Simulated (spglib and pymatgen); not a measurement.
**Cs₂PAuS₄: a form to analyse**

Cs₂PAuS₄: orthorhombic, a = 7.1541 Å, b = 20.4584 Å, c = 7.2906 Å, α = 90.00°, β = 90.00°, γ = 90.00°.

Task: Compute d for (223) and (023) and their interplanar angle.

Result: d(223) = 1.972 Å, d(023) = 2.364 Å, angle between normals 33.5°; both lie in the zone [0 -3 2].

Task: Compute d for (-1 2 1) and (-2 1 2) and their interplanar angle.

Result: d(-1 2 1) = 4.569 Å, d(-2 1 2) = 2.533 Å, angle between normals 19.4°; both lie in the zone [101].

Task: Compute d for (-1 3 -1) and (0 -1 2) and their interplanar angle.

Result: d(-1 3 -1) = 4.087 Å, d(0 -1 2) = 3.589 Å, angle between normals 131.1°; both lie in the zone [521].

Coordinates from mp-1196015 of the Materials Project (computed, not measured). By spglib and pymatgen, symprec 0.01 Å.
